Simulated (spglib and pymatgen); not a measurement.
# Dy6Mn23 structure problem

A powder of Dy6Mn23 is cubic.

Simulated powder pattern, Cu Kα, λ = 1.54184 Å (kinematic, ideal powder, no thermal factors, no anomalous dispersion; the 18 strongest lines at most, above 1 %, up to 2θ = 90°):

```csv
2θ (°),I/Imax (%)
25.73,29
29.80,22
32.54,32
36.71,35
39.02,100
42.65,91
45.37,19
54.65,19
55.23,7.0
59.17,12
63.49,24
66.11,28
67.65,15
71.69,6.3
72.19,8.7
78.07,8.6
79.52,16
83.35,17
```

Problem. What lattice and cell parameters give these lines?

Solution. With 1/d² = (h² + k² + l²)/a², the values of sin²θ stand in the ratios 12 : 16 : 19 : 24 : 27 : 32 : 36 : 51 : 52 : 59 : 67 : 72 : 75 : 83 : 84 : 96 : 99 : 107. Centring F, a = b = c = 11.9931 Å, α = β = γ = 90.00°. Lines: 25.73° (222), 29.80° (400), 32.54° (331), 36.71° (422), 39.02° (511)+(333), 42.65° (440), 45.37° (600)+(442), 54.65° (551)+(711), 55.23° (640), 59.17° (731)+(553), 63.49° (733), 66.11° (822)+(660), 67.65° (555)+(751), 71.69° (753)+(911), 72.19° (842), 78.07° (844), 79.52° (933)+(771), 83.35° (951)+(773). The structure behind the pattern has space group Fm-3m (No. 225); the lines alone need not fix it.

The structure is the DFT-relaxed one (GGA, GGA+U or r2SCAN) of Materials Project entry mp-1192635. Worked out with spglib and pymatgen to 0.01 Å.
